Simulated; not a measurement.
How far to go with the plane-wave cutoff: GaN (Fm-3m, 2 atoms in the cell)

```
GaN
1.0
    0.00000     2.14164     2.14164
    2.14164     0.00000     2.14164
    2.14164     2.14164     0.00000
Ga N
1 1
Direct
  0.00000   0.00000   0.00000
  0.50000   0.50000   0.50000
```

Level of theory: PBEsol, default PAW files made with PBE (plane waves).

Base settings: basis.ecutwfc = 30.9 Ry; kpoints.mp_grid.grid = 10 10 10; hamiltonian.xc = pbesol; hamiltonian.pseudopotentials = {kind: paw} (the program's default PAW files); scf.occupations.method = fermi_dirac; scf.occupations.width = 0.0007 Ry.

The second cell is the first with its lattice scaled by 0.98.

The mesh stays at the base's, so the ladder's end is converged at best in this setting alone.

The first pressure column holds the program's estimate of the finite-basis (Pulay) stress, which hides part of the cutoff error; the other is without it.

Only quantities that move along the ladder and can be compared are tabulated.

The count of work is k-points × plane waves × bands × iterations; it is no time. 

The starting cell comes from a database of computed structures (which also holds hypothetical and non-ambient phases and stackings), without a prior relaxation at this level. Its lattice was rescaled by up to half a per cent. In the base run, with a pressure of about -9 GPa the cell is away from its equilibrium volume at this level.

```csv
basis.ecutwfc,free energy less the last step's (meV/atom),energy of the compressed cell less the first (meV/atom),pressure (GPa),pressure without the Pulay estimate (GPa),count of work / last
10.7 Ry,26738.13,-100.17,11.62,-1101.00,0.051
12.5 Ry,13724.23,22.31,53.39,-677.07,0.077
14 Ry,7582.38,32.50,11.67,-458.81,0.077
15.4 Ry,4120.33,96.50,-2.54,-301.88,0.094
16.9 Ry,2128.84,-4.84,-14.00,-186.89,0.12
18.4 Ry,1092.05,-23.79,-12.22,-111.97,0.099
21.7 Ry,236.67,-12.85,-10.59,-35.59,0.15
24.6 Ry,67.42,-13.57,-9.68,-17.43,0.17
27.9 Ry,15.15,-11.33,-9.39,-11.44,0.19
30.9 Ry,3.96,-11.59,-9.43,-10.03,0.23
33.8 Ry,1.12,-11.67,-9.45,-9.61,0.27
37.1 Ry,0.44,-11.67,-9.45,-9.48,0.31
41.5 Ry,0.29,-11.67,-9.45,-9.47,0.36
46.3 Ry,0.17,-11.67,-9.46,-9.47,0.43
54 Ry,0.10,-11.68,-9.46,-9.46,0.61
61.7 Ry,0.07,-11.68,-9.46,-9.46,0.73
74.2 Ry,0.00,-11.69,-9.46,-9.46,1.0
```

Coarsest basis.ecutwfc that holds the pressure without the Pulay estimate within 0.2 GPa of the last step, with all finer ones: 33.8 Ry, at 0.27 of the last step's count of work; the step before is off by 0.57 GPa.

Coarsest basis.ecutwfc that holds the pressure within 0.5 GPa of the last step, with all finer ones: 24.6 Ry, at 0.17 of the last step's count of work; the step before is off by 1.1 GPa.

Coarsest basis.ecutwfc that holds the free energy within 5 meV/atom of the last step, with all finer ones: 30.9 Ry, at 0.23 of the last step's count of work; the step before is off by 15 meV/atom.

The energy difference between the two cells stays within 1 meV/atom of the last step's from 27.9 Ry on, the total only from 37.1 Ry on: much of the error is common to both cells and cancels.

At the lowest cutoff the pressure without the Pulay estimate lies 1090 GPa under the last step's, the usual sign of Pulay stress in an incomplete plane-wave basis.

Keys are those of the program.
